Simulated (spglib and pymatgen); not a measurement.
# Gd(BOs)2: a form to analyse

This cell was written in a non-standard basis with a shifted origin.

```yaml
crystal:
  lattice:
    - [-3.34082, -4.48268, 0.00000]
    - [0.00000, -4.48268, 4.92307]
    - [0.00000, 4.48268, 4.92307]
  atoms:
    - { symbol: B, position: [0.88568, 0.92324, 0.03338] }
    - { symbol: B, position: [0.88568, 0.54504, 0.41158] }
    - { symbol: B, position: [0.38568, 0.79504, 0.66158] }
    - { symbol: B, position: [0.38568, 0.17324, 0.28338] }
    - { symbol: Gd, position: [0.88568, 0.23414, 0.72248] }
    - { symbol: Gd, position: [0.38568, 0.48414, 0.97248] }
    - { symbol: Os, position: [0.88568, 0.87254, 0.36088] }
    - { symbol: Os, position: [0.88568, 0.59574, 0.08408] }
    - { symbol: Os, position: [0.38568, 0.84574, 0.33408] }
    - { symbol: Os, position: [0.38568, 0.12254, 0.61088] }
```

Task: Reduce this cell to its standard setting and name the space group.

Result: Orthorhombic, point group mmm, Pearson symbol oF40; the primitive cell holds 10 atoms. Sites, in one of the equivalent choices of origin:

Space group Fddd, origin choice 1 (No. 70); a = 6.6816 Å, b = 8.9654 Å, c = 9.8461 Å, α = 90.00°, β = 90.00°, γ = 90.00°

```csv
atom,site,symmetry,x,y,z
Gd,8a,222,0.0000,0.0000,0.0000
B,16f,.2.,0.0000,0.3109,0.0000
Os,16g,..2,0.0000,0.0000,0.3616
```

Coordinates from mp-1079837 of the Materials Project (computed, not measured). By spglib and pymatgen, symprec 0.01 Å.
